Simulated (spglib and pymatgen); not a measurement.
Space group Imma (No. 74); a = 7.023 Å, b = 7.197 Å, c = 10.043 Å, α = 90.00°, β = 90.00°, γ = 90.00°

```json
[
 {"atom": "Cs", "site": "4e", "symmetry": "mm2", "x": "0.0000", "y": "0.2500", "z": "0.1213"},
 {"atom": "Al", "site": "4d", "symmetry": ".2/m.", "x": "0.2500", "y": "0.2500", "z": "0.7500"},
 {"atom": "Ni", "site": "4b", "symmetry": "2/m..", "x": "0.0000", "y": "0.0000", "z": "0.5000"},
 {"atom": "F", "site": "4e", "symmetry": "mm2", "x": "0.0000", "y": "0.7500", "z": "0.2015"},
 {"atom": "F", "site": "4e", "symmetry": "mm2", "x": "0.0000", "y": "0.2500", "z": "0.4192"},
 {"atom": "F", "site": "16j", "symmetry": "1", "x": "0.2076", "y": "0.0728", "z": "0.6281"}
]
```

**Question.** What layers does a cut along (010) meet, and what is the surface unit cell?

**Answer.** Surface mesh 7.023 Å × 10.043 Å, angle 90.0°, area 70.54 Å². The stacking repeats (up to a lateral shift) every 3.599 Å. Layers (atoms within 0.1 Å grouped), per mesh:

```
layer  height (Å)       atoms  formal charge  gap to next (Å)
-----  ----------  ----------  -------------  ---------------
1            0.00  Al2 Cs2 F4             +4             1.28
2            1.28          F4             -4             0.52
3            1.80         Ni2             +4             0.52
4            2.32          F4             -4             1.28
```

With formal charges Cs +1, Al +3, Ni +2, F -1: every repeat unit of whole layers carries a dipole, Tasker type III (polar); the ideal cut needs charge compensation.

Structure: Materials Project mp-1225930, relaxed with DFT. Worked out with spglib and pymatgen to 0.01 Å.
